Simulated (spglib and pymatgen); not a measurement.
Ba3W2O9: a form to analyse

A powder of Ba$_{3}$W$_{2}$O$_{9}$ is trigonal.

Simulated powder pattern, Cu Kα, λ = 1.54184 Å (kinematic, ideal powder, no thermal factors, no anomalous dispersion; the 18 strongest lines at most, above 1 %, up to 2θ = 90°):

```
2θ (°)  I/Imax (%)
------  ----------
16.14          9.4
17.38           32
25.86           54
27.38           26
30.34          100
32.62           17
37.19           23
40.27           39
42.57           27
45.14           13
51.24           15
52.11           10
53.16           21
53.90           20
62.44           20
63.11           19
79.12          9.7
87.62           11
```

Question: Assign Miller indices and find the cell.

Answer: Centring R, a = b = 10.2065 Å, c = 14.0142 Å, α = β = 90.00°, γ = 120.00°. Lines: 16.14° (0 1 -1 2), 17.38° (1 1 -2 0), 25.86° (1 1 -2 3), 27.38° (1 0 -1 4), 30.34° (3 0 -3 0), 32.62° (0 2 -2 4), 37.19° (2 1 -3 4), 40.27° (2 2 -4 3), 42.57° (1 1 -2 6), 45.14° (1 3 -4 4), 51.24° (1 4 -5 3)+(4 1 -5 3), 52.11° (3 2 -5 4), 53.16° (2 2 -4 6), 53.90° (3 3 -6 0), 62.44° (1 4 -5 6)+(4 1 -5 6), 63.11° (6 0 -6 0), 79.12° (5 2 -7 6)+(2 5 -7 6), 87.62° (6 3 -9 0). The structure behind the pattern has space group R-3c, hexagonal axes (No. 167); the lines alone need not fix it.

The structure is the DFT-relaxed one (GGA, GGA+U or r2SCAN) of Materials Project entry mp-18867. Worked out with spglib and pymatgen to 0.01 Å.
